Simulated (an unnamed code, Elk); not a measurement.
# How far do independent atoms describe Zn2SnS4?

The structure of Zn2SnS4 used here is made up (a known structure type with other elements) and was relaxed beforehand with PBE. The aim is the Fourier transform of its all-electron density, F(hkl), set beside the sum over free spherical atoms that refinements use.

Method: DFT, PBE, all-electron APW+lo, Dirac cores, scalar-relativistic bands, static density, no spin, in Elk 11.2.3 (patched build).

The structure was built from a prototype and need not be the compound's stable phase.

## (1) Set-up

It takes space group C2/m (No. 12, monoclinic). The conventional cell has a = 12.400 Å, b = 3.859 Å, c = 6.489 Å, α = 90.00°, β = 103.84°, γ = 90.00°. Nearest to Sn lie 6 S at 2.59 to 2.64 Å. Zn has 4 S at 2.30 to 2.47 Å nearest. Nearest to S lie 3 Zn at 2.34 to 2.47 Å and 1 Sn at 2.64 Å. S has 1 Zn at 2.30 Å and 2 Sn at 2.59 Å nearest. Farther neighbours and most contacts between anions are not listed.

## (2) Ground state and structure factors

An all-electron density is needed, since X-rays see the cores too. Task 0 finds the density and task 195 Fourier-transforms it; tshift is off so that phases refer to the origin typed.

Input file elk.in:

```
tasks
  0
  195

xctype
  20

spinpol
  .false.

rgkmax
  7.0

gmaxvr
  14.0

lmaxo
  7

lmaxapw
  8

swidth
  0.002

tshift
  .false.

ramdisk
  .false.

hmaxvr
  5.5

maxscl
  120

epspot
  1e-06

sppath
  './'

avec
  11.61461321525 -3.64667739021 1.54132374046
  11.61461321525 3.64667739021 1.54132374046
  -4.47333540193 0.00000000000 11.41720438351

atoms
  3
  'Sn.in'
  1
  0.0000000000 0.0000000000 0.0000000000   0.000000 0.000000 0.000000
  'Zn.in'
  2
  0.6648546251 0.6648546251 0.5945007103   0.000000 0.000000 0.000000
  0.3351453749 0.3351453749 0.4054992897   0.000000 0.000000 0.000000
  'S.in'
  4
  0.8666408303 0.8666408303 0.6154447069   0.000000 0.000000 0.000000
  0.1333591697 0.1333591697 0.3845552931   0.000000 0.000000 0.000000
  0.6245688008 0.6245688008 0.9226120673   0.000000 0.000000 0.000000
  0.3754311992 0.3754311992 0.0773879327   0.000000 0.000000 0.000000

ngridk
  6 6 4
```

Started as:

```sh
OMP_NUM_THREADS=4 elk
```

Numbers of over 12 decimals in the logs are rounded to 6 here.

The log of the run:

```text
┌─────────────────────────┐
│ Elk code version 11.2.3 │
└─────────────────────────┘

All units are atomic (Hartree, Bohr, etc.)

┌─────────────────────────────────────────────────┐
│ Ground-state run starting from atomic densities │
└─────────────────────────────────────────────────┘

Lattice vectors :
   11.61461322      -3.646677390       1.541323740
   11.61461322       3.646677390       1.541323740
  -4.473335402       0.000000000       11.41720438

Reciprocal lattice vectors :
  0.2571174095     -0.8614945380      0.1007402839
  0.2571174095      0.8614945380      0.1007402839
 -0.6942175231E-01 -0.3951713743E-17  0.5231261808

Unit cell volume      :    1017.432261
Brillouin zone volume :   0.2438002242

Muffin-tin inner radius fraction :   0.1000000000E-01

Nuclei treated as point charges

Species : 1 (Sn)
 parameters loaded from : Sn.in
 name : tin
 nuclear charge    :   -50.00000000
 electronic charge :    50.00000000
 atomic mass :    216395.0922
 muffin-tin radius :    2.600000000
 number of radial points in muffin-tin :   1193
 inner part over the whole radius :   0.9914297220E-02
 number on inner part of muffin-tin    :    850
 approximate nuclear radius :   0.8828114845E-04
 number of mesh points to nuclear radius :    428
 atomic positions (lattice), magnetic fields (Cartesian) :
  1 :   0.00000000  0.00000000  0.00000000    0.00000000  0.00000000  0.00000000

Species : 2 (Zn)
 parameters loaded from : Zn.in
 name : zinc
 nuclear charge    :   -30.00000000
 electronic charge :    30.00000000
 atomic mass :    119233.3130
 muffin-tin radius :    2.241856227
 number of radial points in muffin-tin :    993
 inner part over the whole radius :   0.9886341484E-02
 number on inner part of muffin-tin    :    700
 approximate nuclear radius :   0.7484757725E-04
 number of mesh points to nuclear radius :    339
 atomic positions (lattice), magnetic fields (Cartesian) :
  1 :  -0.33514537 -0.33514537 -0.40549929    0.00000000  0.00000000  0.00000000
  2 :   0.33514537  0.33514537  0.40549929    0.00000000  0.00000000  0.00000000

Species : 3 (S)
 parameters loaded from : S.in
 name : sulphur
 nuclear charge    :   -16.00000000
 electronic charge :    16.00000000
 atomic mass :    58450.91931
 muffin-tin radius :    2.055034875
 number of radial points in muffin-tin :    793
 inner part over the whole radius :   0.9903832236E-02
 number on inner part of muffin-tin    :    553
 approximate nuclear radius :   0.6195814986E-04
 number of mesh points to nuclear radius :    252
 atomic positions (lattice), magnetic fields (Cartesian) :
  1 :  -0.13335917 -0.13335917 -0.38455529    0.00000000  0.00000000  0.00000000
  2 :   0.13335917  0.13335917  0.38455529    0.00000000  0.00000000  0.00000000
  3 :  -0.37543120 -0.37543120 -0.07738793    0.00000000  0.00000000  0.00000000
  4 :   0.37543120  0.37543120  0.07738793    0.00000000  0.00000000  0.00000000

Total number of atoms per unit cell :    7
Total muffin-tin volume :    313.4296202
 ratio of muffin-tin to unit cell volume :   0.3080594473

Spin treatment :
 spin-unpolarised

Number of Bravais lattice symmetries :    4
Number of crystal symmetries         :    4
Crystal has inversion symmetry
Real symmetric eigensolver will be used

k-point grid :      6     6     4
k-point offset :    0.000000000       0.000000000       0.000000000
k-point set is reduced with full crystal symmetry group
Total number of k-points :       47

Muffin-tin radius times maximum |G+k| :    7.000000000
 using average radius
Maximum |G+k| for APW functions       :    3.201808286
Maximum (1/2)|G+k|²                   :    5.125788150
Maximum |G| for potential and density :    14.00000000
Constant for pseudocharge density :    9
 order of it for each species :   16  16  16
 order of it for pair densities of each species (exact exchange by exxq0 0: 17) :   14  10   8
Radial integration step length :    1

G-vector grid sizes :     56    56    56
Number of G-vectors :    47145

Maximum angular momentum used for
[...]
electron entropic           :    -0.39558052504468E-07
 total energy                :     -11370.100233670

Density of states at Fermi energy :   0.7723973041E-03
 (states/Hartree/unit cell)

Estimated indirect band gap :   0.4529932742E-01
 from k-point 13 to k-point 1
Estimated direct band gap   :   0.4589498351E-01
 at k-point 1

Charges :
 core                        :    94.00000000
 valence                     :    80.00000000
 interstitial                :    12.33461381
 muffin-tins (core leakage)
  species : 1 (Sn)
[...]
species : 2 (Zn)
[...]
species : 3 (S)
[...]
total in muffin-tins        :    161.6653862
 total calculated charge     :    173.9974881
 total charge                :    174.0000000
 error                       :   0.2511914374E-02

RMS change in Kohn-Sham potential (target) :   0.3419077115     (  0.1000000000E-05)
Absolute change in total energy (target)   :   0.4659043954     (  0.1000000000E-03)

[... loops 3 to 14 left out ...]

┌──────────────────┐
│ Loop number : 15 │
└──────────────────┘

Energies :
 Fermi                       :     0.148667
 sum of occupied eigenvalues :     -6688.2727749317
 electron kinetic            :      11766.766082522
 core electron kinetic       :      11049.828223459
 Coulomb                     :     -22723.677538950
 Coulomb potential           :     -17920.243134681
 nuclear-nuclear             :     -1246.4737998050
 electron-nuclear            :     -25058.185619089
 Hartree                     :      3580.9818799446
 Madelung                    :     -13763.555971609
 xc potential                :     -534.79572277240
 exchange                    :     -403.18943327440
 correlation                 :     -8.121424
 electron entropic           :    -0.20809993276777E-05
 total energy                :     -11368.222315659

Density of states at Fermi energy :   0.6419730330E-01
 (states/Hartree/unit cell)

Estimated indirect band gap :   0.2663960884E-01
 from k-point 36 to k-point 1
Estimated direct band gap   :   0.2827810549E-01
 at k-point 1

Charges :
 core                        :    94.00000000
 valence                     :    80.00000000
 interstitial                :    12.41573322
 muffin-tins (core leakage)
  species : 1 (Sn)
[...]
species : 2 (Zn)
[...]
species : 3 (S)
[...]
total in muffin-tins        :    161.5842668
 total calculated charge     :    173.9975785
 total charge                :    174.0000000
 error                       :   0.2421540355E-02

RMS change in Kohn-Sham potential (target) :   0.5720914443E-06 (  0.1000000000E-05)
Absolute change in total energy (target)   :   0.6092827971E-04 (  0.1000000000E-03)

Convergence targets achieved

┌──────────────────┐
│ Loop number : 16 │
└──────────────────┘

Energies :
 Fermi                       :     0.148667
 sum of occupied eigenvalues :     -6688.2727741764
 electron kinetic            :      11766.766094186
 core electron kinetic       :      11049.828231993
 Coulomb                     :     -22723.677552859
 Coulomb potential           :     -17920.243136522
 nuclear-nuclear             :     -1246.4737998050
 electron-nuclear            :     -25058.185643205
 Hartree                     :      3580.9818901501
 Madelung                    :     -13763.555984599
 xc potential                :     -534.79573184043
 exchange                    :     -403.18943387390
 correlation                 :     -8.121424
 electron entropic           :    -0.20810536141833E-05
 total energy                :     -11368.222318547

Density of states at Fermi energy :   0.6419921786E-01
 (states/Hartree/unit cell)

Estimated indirect band gap :   0.2663948500E-01
 from k-point 36 to k-point 1
Estimated direct band gap   :   0.2827800381E-01
 at k-point 1

Charges :
 core                        :    94.00000000
 valence                     :    80.00000000
 interstitial                :    12.41573132
 muffin-tins (core leakage)
  species : 1 (Sn)
[...]
species : 2 (Zn)
[...]
species : 3 (S)
[...]
atom 2                    :    14.09825652     (  0.1843727559E-03)
   atom 3                    :    14.05886451     (  0.1837146105E-03)
   atom 4                    :    14.05886451     (  0.1837146105E-03)
 total in muffin-tins        :    161.5842687
 total calculated charge     :    173.9975785
 total charge                :    174.0000000
 error                       :   0.2421542680E-02

┌──────────────────────────────┐
│ Self-consistent loop stopped │
└──────────────────────────────┘

Warning : core states of species 2 leak from the muffin-tin :   0.2071475180E-03

Warning : core states of species 3 leak from the muffin-tin :   0.1843727559E-03

Wrote STATE.OUT
```

Elapsed: 84 s, on 4 threads of Arm Neoverse V2, shared host; peak memory 0.28 GiB.

SFACRHO.OUT:

```text

h k l indices transformed by vhmat matrix:
   1.000000000       0.000000000       0.000000000    
   0.000000000       1.000000000       0.000000000    
   0.000000000       0.000000000       1.000000000    

      h      k      l  multipl.   |H|            Re(F)            Im(F)           |F|

      0      0      0      1   0.0000000       174.00000     -0.13834450E-15   174.00000    
      0      0      1      2  0.52771240       4.1612636      0.35299273E-14   4.1612636    
      1      1      0      2  0.55229690       17.001677     -0.12354745E-13   17.001677    
      1      1     -1      2  0.66641646       49.031352      0.10589782E-13   49.031352    
      1      1      1      2  0.85024326       89.356255      0.17649636E-14   89.356255    
     -1      0      0      4  0.90467166       15.939624      0.44124091E-14   15.939624    
     -1      0      1      4   1.0135139       82.241159     -0.17649636E-14   82.241159    
      0      0      2      2   1.0554248       79.009010      -0.0000000       79.009010    
     -1     -1      2      2   1.0677784       29.789242      0.79423363E-14   29.789242    
      0     -1     -1      4   1.0800981      -8.8338644     -0.48536500E-14   8.8338644    
      2      2     -1      2   1.1044479       81.610557      0.31769345E-13   81.610557    
      2      2      0      2   1.1045938      -33.493241     -0.41959253E-13   33.493241    
     -1     -2      0      4   1.1951964       88.668595     -0.12354745E-13   88.668595    
      2      1     -1      4   1.2238762       46.702677      -0.0000000       46.702677    
      1      1      2      2   1.3029797       33.044802     -0.97073000E-14   33.044802    
      2      2     -2      2   1.3328329      -18.098853     -0.17649636E-13   18.098853    
      2      2      1      2   1.3331956       39.183731      0.88248181E-14   39.183731    
     -1      0      2      4   1.3390112      -18.061762      0.21179564E-13   18.061762
```

Elk indexes on the primitive cell of elk.in and gives |H| = 4π sin θ/λ in inverse bohr. Below, one row stands for each form hkl of the conventional cell (m members, Friedel mates merged), F is for one primitive cell and the density is static (no thermal factor). Free-atom factors are Waasmaier and Kirfel's, and R is Σm||F|−|F'||/Σm|F|.

```
   hkl  m  sin θ/λ (Å⁻¹)  abs F, DFT  neutral atoms   diff.
   001  2          0.079       4.161          4.118  +0.043
   200  2          0.083      17.002         17.047  -0.045
2 0 -1  2          0.100      49.031         48.978  +0.053
   201  2          0.128      89.356         89.644  -0.288
   110  4          0.136      15.940         15.968  -0.028
1 1 -1  4          0.152      82.241         82.586  -0.345
   002  2          0.159      79.009         78.881  +0.128
2 0 -2  2          0.161      29.789         30.609  -0.820
   111  4          0.162       8.834          8.023  +0.811
4 0 -1  2          0.166      81.611         82.036  -0.426
   400  2          0.166      33.493         32.972  +0.521
   310  4          0.180      88.669         88.990  -0.322
3 1 -1  4          0.184      46.703         46.023  +0.680
   202  2          0.196      33.045         32.506  +0.539
4 0 -2  2          0.200      18.099         18.116  -0.017
   401  2          0.201      39.184         38.885  +0.299
1 1 -2  4          0.201      18.062         18.185  -0.123
   311  4          0.208      10.376         10.134  +0.242
   112  4          0.216      64.478         64.608  -0.130
3 1 -2  4          0.219      61.820         61.784  +0.036
2 0 -3  2          0.233      10.269         10.690  -0.420
   003  2          0.238      61.520         61.560  -0.040
```

## (3) The highest occupied states alone

An energy window below the Fermi level keeps the highest occupied states, to see at which angles they scatter; shallow core shells can lie inside it and anion s states outside. No new self-consistency is needed.

elk.in: that of step 2 with these lines changed.

```diff
@@ -1,3 +1,2 @@
 tasks
-  0
   195
@@ -40,2 +39,5 @@
 
+wsfac
+  -0.292320 0.448670
+
 sppath
```

Started as:

```sh
OMP_NUM_THREADS=4 elk
```

The log of the run:

```text
┌─────────────────────────────────┐
│ Elk code version 11.2.3 started │
└─────────────────────────────────┘

Info(readinput): the functional depends on the density's gradient
 muffin-tin radial points multiplied by    2.00000
 (not where nrmtscf is given)

┌────────────────────┐
│ Current task : 195 │
└────────────────────┘
Info(checkmt): changed muffin-tin radius of species 2 (Zn) from   2.4000 to   2.2419
Info(checkmt): changed muffin-tin radius of species 3 (S) from   2.2000 to   2.0550

Info(sfacrho): density structure factors written to SFACRHO.OUT

 Energy window :  -0.2923200000      0.4486700000

┌──────────────────┐
│ Elk code stopped │
└──────────────────┘
```

It took 18 s on 4 threads; peak memory 0.21 GiB; 23 s of CPU time.

States within 12 eV below the Fermi level hold 45.68 electrons; any levels below the window count with the cores, and a count that is not whole means the window cuts a band. Their amplitudes can exceed the total, where window and core parts have opposite phase:

```
   hkl  sin θ/λ (Å⁻¹)  abs F, window  abs F, all
   001          0.079         13.731       4.161
   200          0.083          8.709      17.002
2 0 -1          0.100          1.227      49.031
   201          0.128         17.083      89.356
   110          0.136          8.836      15.940
1 1 -1          0.152         15.027      82.241
   002          0.159          9.941      79.009
2 0 -2          0.161          3.784      29.789
   111          0.162          8.464       8.834
4 0 -1          0.166         14.377      81.611
```

## (4) Another functional

The difference from free atoms is small, so it is set against the change that LDA (Perdew-Wang) makes.

elk.in: that of step 3 with these lines changed.

```diff
@@ -1,2 +1,3 @@
 tasks
+  0
   195
@@ -4,3 +5,3 @@
 xctype
-  20
+  3
 
@@ -39,5 +40,2 @@
 
-wsfac
-  -0.292320 0.448670
-
 sppath
```

Started as:

```sh
OMP_NUM_THREADS=4 elk
```

The log of the run:

```text
┌─────────────────────────┐
│ Elk code version 11.2.3 │
└─────────────────────────┘

All units are atomic (Hartree, Bohr, etc.)

┌─────────────────────────────────────────────────┐
│ Ground-state run starting from atomic densities │
└─────────────────────────────────────────────────┘

Lattice vectors :
   11.61461322      -3.646677390       1.541323740
   11.61461322       3.646677390       1.541323740
  -4.473335402       0.000000000       11.41720438

Reciprocal lattice vectors :
  0.2571174095     -0.8614945380      0.1007402839
[...]
species : 3 (S)
[...]
atom 3                    :    14.03226877     (  0.1789495986E-03)
   atom 4                    :    14.03226877     (  0.1789495986E-03)
 total in muffin-tins        :    161.5606880
 total calculated charge     :    173.9976195
 total charge                :    174.0000000
 error                       :   0.2380513990E-02

┌──────────────────────────────┐
│ Self-consistent loop stopped │
└──────────────────────────────┘

Warning : core states of species 2 leak from the muffin-tin :   0.2134400343E-03

Warning : core states of species 3 leak from the muffin-tin :   0.1796845020E-03

Wrote STATE.OUT
[key lines of the parts left out:]
total energy                :     -11352.792010796
```

Wall time 61 s (4 threads); peak memory 0.25 GiB; 3.5 min of CPU time.

Against the first run R = 0.06 %; the largest change is -0.095 at 111.

## (5) Basis size

The basis and the expansions that go with it are enlarged, to see whether the differences are converged.

elk.in: that of step 4 with these lines changed.

```diff
@@ -5,3 +5,3 @@
 xctype
-  3
+  20
 
@@ -11,12 +11,12 @@
 rgkmax
-  7.0
+  8.5
 
 gmaxvr
-  14.0
+  18.0
 
 lmaxo
-  7
+  9
 
 lmaxapw
-  8
+  10
```

Started as:

```sh
OMP_NUM_THREADS=4 elk
```

The log of the run:

```text
┌─────────────────────────┐
│ Elk code version 11.2.3 │
└─────────────────────────┘

All units are atomic (Hartree, Bohr, etc.)

┌─────────────────────────────────────────────────┐
│ Ground-state run starting from atomic densities │
└─────────────────────────────────────────────────┘

Lattice vectors :
   11.61461322      -3.646677390       1.541323740
   11.61461322       3.646677390       1.541323740
  -4.473335402       0.000000000       11.41720438

Reciprocal lattice vectors :
  0.2571174095     -0.8614945380      0.1007402839
[...]
species : 3 (S)
[...]
atom 3                    :    14.06258314     (  0.1838622771E-03)
   atom 4                    :    14.06258314     (  0.1838622771E-03)
 total in muffin-tins        :    161.6142686
 total calculated charge     :    173.9987150
 total charge                :    174.0000000
 error                       :   0.1285024391E-02

┌──────────────────────────────┐
│ Self-consistent loop stopped │
└──────────────────────────────┘

Warning : core states of species 2 leak from the muffin-tin :   0.2071989289E-03

Warning : core states of species 3 leak from the muffin-tin :   0.1845384759E-03

Wrote STATE.OUT
[key lines of the parts left out:]
total energy                :     -11368.241191440
```

The job ended after 4.5 min (4 threads; peak memory 0.61 GiB).

Against the first run R = 0.01 %; the largest change is +0.011 at 020.

## (6) Settings against the effect

```
                              run  R against the first run (%)  R against neutral atoms, low angle (%)  wall time
                    PBE, rgkmax 7                         0.00                                    0.57       84 s
                LDA (Perdew-Wang)                         0.06                                    0.57       61 s
rgkmax 8.5 with larger expansions                         0.01                                    0.57    4.5 min
```

## (7) Results

| Property | Result |
| --- | --- |
| R against neutral atoms, sin θ/λ < 0.3 Å⁻¹ | 0.57 % |
| R against neutral atoms, 0.3 to 0.46 Å⁻¹ | 0.34 % |

What this shows: Independent neutral atoms miss the calculated amplitudes by R = 0.57 % below 0.3 Å⁻¹ and 0.34 % from there to 0.46 Å⁻¹; by shells, 0.25 % below 0.15 Å⁻¹ (5 forms), 0.59 % 0.15 to 0.3 (37 forms), 0.37 % 0.3 to 0.45 (97 forms), 0.15 % above 0.45 (10 forms). Bonding, aspherical density and the tables' own atoms all enter these figures, and the runs don't part them. The largest change of an amplitude is -0.82 electrons, at 2 0 -2. The window's part falls from 45.7 electrons at the origin to at most 6.19 between 0.45 and 0.46 Å⁻¹, where compact states inside the window still scatter. Below 0.3 Å⁻¹ the changes that finished (LDA (Perdew-Wang) and rgkmax 8.5 with larger expansions) move F by R = 0.04 % at most, against the 0.57 % that separates it from free atoms. The k-mesh has no finished test. Part of the difference isn't bonding: the tables are fits to free atoms and ions calculated by other methods than this functional. Thermal motion, anomalous dispersion and extinction are left out.

[Logs are printed without paths, hosts, clocks, repeated set-up lines and the standing remarks that a program may print on its own settings, such as how far it seeks lower states.]

[Hosts, paths, dates, database ids (printed as entryN), source tags and the programs' standing remarks are cut or masked in the printed files.]
